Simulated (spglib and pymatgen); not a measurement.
Space group R-3m, hexagonal axes (No. 166); a = b = 3.4969 Å, c = 17.0351 Å, α = β = 90.00°, γ = 120.00°

| atom | site | symmetry | x | y | z |
|---|---|---|---|---|---|
| Ho | 3b | -3m | 0.0000 | 0.0000 | 0.5000 |
| Cu | 3a | -3m | 0.0000 | 0.0000 | 0.0000 |
| O | 6c | 3m | 0.0000 | 0.0000 | 0.1064 |

Task: How many optical modes are there at Γ, of which symmetry, and which show in IR and Raman spectra?

Result: Point group -3m, 4 atoms in the primitive cell, 12 modes. Γ = A1g + Eg + 3A2u + 3Eu. Acoustic: A2u + Eu. IR active: 2A2u + 2Eu. Raman active: A1g + Eg. Silent: none. (Labels as in phonopy's character tables, standard setting.)

Task: Which tensor components does the point group allow?

Result: 
* **Point group**: -3m
* **Centre of inversion**: yes
* **Chiral (Sohncke) group**: no
* **Spontaneous polarisation**: forbidden
* **Dielectric tensor**: 2 independent; non-zero ε11, ε22, ε33
* **Piezoelectric tensor**: all zero
* **Elastic tensor**: 6 independent; non-zero C11, C12, C13, C14, C22, C23, C24, C33, C44, C55, C56, C66

(Cartesian frame: a along x, b in the xy plane; Voigt indices.)

Coordinates from mp-754472 of the Materials Project (computed, not measured). By spglib and pymatgen, symprec 0.01 Å.
